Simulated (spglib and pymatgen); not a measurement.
Space group Fm-3m (No. 225); a = 10.986 Å, b = 10.986 Å, c = 10.986 Å, α = 90.00°, β = 90.00°, γ = 90.00°

```csv
atom,site,symmetry,x,y,z
Rb,8c,-43m,0.2500,0.2500,0.2500
Na,4b,m-3m,0.5000,0.5000,0.5000
Nd,4a,m-3m,0.0000,0.0000,0.0000
Cl,24e,4m.m,0.0000,0.0000,0.2482
```

Expand the sites to the full conventional cell.

40 atoms, in fractional coordinates:

| atom | x | y | z |
|---|---|---|---|
| Rb | 0.2500 | 0.2500 | 0.2500 |
| Rb | 0.2500 | 0.2500 | 0.7500 |
| Rb | 0.2500 | 0.7500 | 0.2500 |
| Rb | 0.2500 | 0.7500 | 0.7500 |
| Rb | 0.7500 | 0.2500 | 0.2500 |
| Rb | 0.7500 | 0.2500 | 0.7500 |
| Rb | 0.7500 | 0.7500 | 0.2500 |
| Rb | 0.7500 | 0.7500 | 0.7500 |
| Na | 0.0000 | 0.0000 | 0.5000 |
| Na | 0.0000 | 0.5000 | 0.0000 |
| Na | 0.5000 | 0.0000 | 0.0000 |
| Na | 0.5000 | 0.5000 | 0.5000 |
| Nd | 0.0000 | 0.0000 | 0.0000 |
| Nd | 0.0000 | 0.5000 | 0.5000 |
| Nd | 0.5000 | 0.0000 | 0.5000 |
| Nd | 0.5000 | 0.5000 | 0.0000 |
| Cl | 0.0000 | 0.0000 | 0.2482 |
| Cl | 0.0000 | 0.0000 | 0.7518 |
| Cl | 0.0000 | 0.2482 | 0.0000 |
| Cl | 0.0000 | 0.2518 | 0.5000 |
| Cl | 0.0000 | 0.5000 | 0.2518 |
| Cl | 0.0000 | 0.5000 | 0.7482 |
| Cl | 0.0000 | 0.7482 | 0.5000 |
| Cl | 0.0000 | 0.7518 | 0.0000 |
| Cl | 0.2482 | 0.0000 | 0.0000 |
| Cl | 0.2482 | 0.5000 | 0.5000 |
| Cl | 0.2518 | 0.0000 | 0.5000 |
| Cl | 0.2518 | 0.5000 | 0.0000 |
| Cl | 0.5000 | 0.0000 | 0.2518 |
| Cl | 0.5000 | 0.0000 | 0.7482 |
| Cl | 0.5000 | 0.2482 | 0.5000 |
| Cl | 0.5000 | 0.2518 | 0.0000 |
| Cl | 0.5000 | 0.5000 | 0.2482 |
| Cl | 0.5000 | 0.5000 | 0.7518 |
| Cl | 0.5000 | 0.7482 | 0.0000 |
| Cl | 0.5000 | 0.7518 | 0.5000 |
| Cl | 0.7482 | 0.0000 | 0.5000 |
| Cl | 0.7482 | 0.5000 | 0.0000 |
| Cl | 0.7518 | 0.0000 | 0.0000 |
| Cl | 0.7518 | 0.5000 | 0.5000 |

The structure is the DFT-relaxed one (GGA, GGA+U or r2SCAN) of Materials Project entry mp-1110702. (spglib and pymatgen; tolerance 0.01 Å.)
